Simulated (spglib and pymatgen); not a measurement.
Space group Ibam (No. 72); a = 6.616 Å, b = 14.574 Å, c = 6.270 Å, α = 90.00°, β = 90.00°, γ = 90.00°

| atom | site | symmetry | x | y | z |
|---|---|---|---|---|---|
| K | 8j | ..m | 0.2580 | 0.1764 | 0.0000 |
| Na | 4b | 222 | 0.0000 | 0.5000 | 0.2500 |
| Al | 4a | 222 | 0.0000 | 0.0000 | 0.2500 |
| P | 8j | ..m | 0.3021 | 0.4093 | 0.0000 |

Task: Generate every atomic position in the conventional cell.

Result: 24 atoms, in fractional coordinates:

```json
[
 {"atom": "K", "x": "0.2420", "y": "0.3236", "z": "0.5000"},
 {"atom": "K", "x": "0.2420", "y": "0.6764", "z": "0.0000"},
 {"atom": "K", "x": "0.2580", "y": "0.1764", "z": "0.0000"},
 {"atom": "K", "x": "0.2580", "y": "0.8236", "z": "0.5000"},
 {"atom": "K", "x": "0.7420", "y": "0.1764", "z": "0.5000"},
 {"atom": "K", "x": "0.7420", "y": "0.8236", "z": "0.0000"},
 {"atom": "K", "x": "0.7580", "y": "0.3236", "z": "0.0000"},
 {"atom": "K", "x": "0.7580", "y": "0.6764", "z": "0.5000"},
 {"atom": "Na", "x": "0.0000", "y": "0.5000", "z": "0.2500"},
 {"atom": "Na", "x": "0.0000", "y": "0.5000", "z": "0.7500"},
 {"atom": "Na", "x": "0.5000", "y": "0.0000", "z": "0.2500"},
 {"atom": "Na", "x": "0.5000", "y": "0.0000", "z": "0.7500"},
 {"atom": "Al", "x": "0.0000", "y": "0.0000", "z": "0.2500"},
 {"atom": "Al", "x": "0.0000", "y": "0.0000", "z": "0.7500"},
 {"atom": "Al", "x": "0.5000", "y": "0.5000", "z": "0.2500"},
 {"atom": "Al", "x": "0.5000", "y": "0.5000", "z": "0.7500"},
 {"atom": "P", "x": "0.1979", "y": "0.0907", "z": "0.5000"},
 {"atom": "P", "x": "0.1979", "y": "0.9093", "z": "0.0000"},
 {"atom": "P", "x": "0.3021", "y": "0.4093", "z": "0.0000"},
 {"atom": "P", "x": "0.3021", "y": "0.5907", "z": "0.5000"},
 {"atom": "P", "x": "0.6979", "y": "0.4093", "z": "0.5000"},
 {"atom": "P", "x": "0.6979", "y": "0.5907", "z": "0.0000"},
 {"atom": "P", "x": "0.8021", "y": "0.0907", "z": "0.0000"},
 {"atom": "P", "x": "0.8021", "y": "0.9093", "z": "0.5000"}
]
```

Structure: Materials Project mp-9068, relaxed with DFT. Worked out with spglib and pymatgen to 0.01 Å.
